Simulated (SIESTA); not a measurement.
Worked example: self-consistent single point of NiO (P1, 4 atoms in the cell) in SIESTA.

Computed with GGA PBE, numerical atomic orbitals DZP, PseudoDojo PBE standard norm-conserving potentials (rewritten from UPF to PSML) (SIESTA).

The change in words: atoms moved at random. Reference geometry:
```yaml
crystal:
  lattice:
    - [4.26945, 2.13473, 2.13473]
    - [2.13473, 4.26945, 2.13473]
    - [2.13473, 2.13473, 4.26945]
  atoms:
    - { symbol: Ni, position: [0.00000, 0.00000, 0.00000], spin: 2.0 }
    - { symbol: Ni, position: [0.50000, 0.50000, 0.50000], spin: -2.0 }
    - { symbol: O, position: [0.25000, 0.25000, 0.25000] }
    - { symbol: O, position: [0.75000, 0.75000, 0.75000] }
```
(The spins are starting values, not results.)

Reference input (self-consistent single point, DFT, GGA PBE, numerical atomic orbitals DZP, PseudoDojo PBE standard norm-conserving potentials (rewritten from UPF to PSML)): XC.functional = GGA; XC.authors = PBE; potentials = PseudoDojo PBE standard; PAO.BasisSize = DZP; PAO.EnergyShift = 0.005 Ry; MeshCutoff = 350 Ry; kgrid.MonkhorstPack = 9 9 9; OccupationFunction = FD; ElectronicTemperature = 0.02 eV; Spin = polarized; DM.InitSpin = [1 +2.00, 2 -2.00, 3 +0.00, 4 +0.00]; MaxSCFIterations = 150. This run's input differs from it in these lines:

```diff
@@ -18,6 +18,6 @@
 %block AtomicCoordinatesAndAtomicSpecies
-     0.000000000    0.000000000    0.000000000  1
-     0.500000000    0.500000000    0.500000000  1
-     0.250000000    0.250000000    0.250000000  2
-     0.750000000    0.750000000    0.750000000  2
+     0.011922000   -0.004878000   -0.003680000  1
+     0.493959000    0.509769000    0.497599000  1
+     0.240636000    0.238629000    0.266880000  2
+     0.753483000    0.756480000    0.739201000  2
 %endblock AtomicCoordinatesAndAtomicSpecies
```

Log, with long lists cut:

```
        iscf     Eharris(eV)        E_KS(eV)     FreeEng(eV)     dDmax    Ef(eV) dHmax(eV)
   scf:    1    -9998.884679   -10016.617068   -10016.628556  0.714833 -2.287932 13.374180
     spin moment: {S} , |S| = {        0.0        0.0    0.01892 }     0.01892
   scf:    2   -10030.416229   -10024.286975   -10024.288210  0.107150 -3.132988  7.975966
     spin moment: {S} , |S| = {        0.0        0.0   -0.01060 }    -0.01060
   scf:    3   -10028.403080   -10028.049601   -10028.049602  0.111459 -4.223976  0.977521
     spin moment: {S} , |S| = {        0.0        0.0    0.00000 }     0.00000
   [... lines left out ...]
     spin moment: {S} , |S| = {        0.0        0.0    0.00000 }     0.00000
   scf:   16   -10028.108050   -10028.108050   -10028.108050  0.000049 -4.364687  0.000809
     spin moment: {S} , |S| = {        0.0        0.0    0.00000 }     0.00000
   scf:   17   -10028.108050   -10028.108050   -10028.108050  0.000041 -4.364939  0.000491
     spin moment: {S} , |S| = {        0.0        0.0    0.00000 }     0.00000
   scf:   18   -10028.108050   -10028.108050   -10028.108050  0.000004 -4.364925  0.000462
     spin moment: {S} , |S| = {        0.0        0.0    0.00000 }     0.00000
SCF Convergence by DM+H criterion
max |DM_out - DM_in|         :     0.0000044603
max |H_out - H_in|      (eV) :     0.0004623423
SCF cycle converged after 18 iterations

Using DM_out to compute the final energy and forces

siesta: E_KS(eV) =           -10028.1081

siesta: E_KS - E_eggbox =    -10028.1081

siesta: Atomic forces (eV/Ang):
     1   -0.248574   -0.014894   -0.001918
     2    0.089530   -0.180737    0.059814
     3    0.156102    0.225423   -0.113967
     4    0.003291   -0.030936    0.053058
   Tot    0.000348   -0.001144   -0.003012
   Max    0.248574
   Res    0.128526    sqrt( Sum f_i^2 / 3N )
   Max    0.248574    constrained

Stress tensor Voigt[x,y,z,yz,xz,xy] (kbar):       99.20      100.54      101.74        1.03        0.53        1.27
(Free)E + p*V (eV/cell)   -10030.5488
   [... lines left out ...]
siesta: FreeEng =    -10028.108050
siesta: Cell volume =         38.912256 Ang**3
siesta:        -100.49393474       -108.48333540  kBar
   [... lines left out ...]
              0.006   0.006   0.003   0.006   0.003

mulliken: Qtot =       24.000

Mulliken Atomic Populations:
Atom #   charge [q] valence [e]      Sz [e]  Species
     1     0.710195   17.289805    1.409156  Ni
     2     0.718770   17.281230   -1.408843  Ni
     3    -0.710472    6.710472   -0.016070  O
     4    -0.718494    6.718494    0.015758  O
 Total     0.000000                0.000000
```

The run converged in 18 iterations. Against the reference run the free energy rises by 3.8 meV/atom, the pressure goes from -10.39 to -10.05 GPa, the largest force goes from 0.000 to 0.297 eV/Å and the gap on the mesh goes from 0.898 to 0.802 eV.

The starting cell has typed, rounded lattice constants, without a prior relaxation at this level. Its lattice was rescaled by a random factor within 2.5 % of one. For this run, on top of that: atoms moved at random. The magnetic order is the one reached from the typed start; others were not searched systematically. Values carry the incompleteness of an atom-centred basis. With a pressure of about -10 GPa the cell is away from its equilibrium volume at this level.

Cost on one core of a shared machine: roughly 2 min.
